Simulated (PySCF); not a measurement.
Job for PySCF: R-B3LYP/LANL2DZ on C2H2Cl2 (SMILES C=C(Cl)Cl).

```python
from pyscf import gto, scf, dft, mp
from pyscf.data.elements import chemcore

mol = gto.M(
    atom='''
    C    -0.58911291   -0.23090488    0.47658683
    C     0.39428899    0.15454687   -0.31898128
    Cl    1.03401311   -0.84923655   -1.57657626
    Cl    1.15234935    1.70620545   -0.19219694
    H    -0.95789235    0.42763481    1.24869718
    H    -1.03364619   -1.20824571    0.36247046
    ''',
    basis='lanl2dz',
    ecp={'Cl': 'lanl2dz'},
    charge=0, spin=0, verbose=3, max_memory=1800)
mf = dft.RKS(mol, xc='b3lyp')
mf.conv_tol = 1e-8
mf.max_cycle = 100
mf.kernel()
if not mf.converged:
    mf = mf.newton().run(mf.mo_coeff, mf.mo_occ)
```

Q: Give the final energy of this run.

A: -107.2419 hartree.
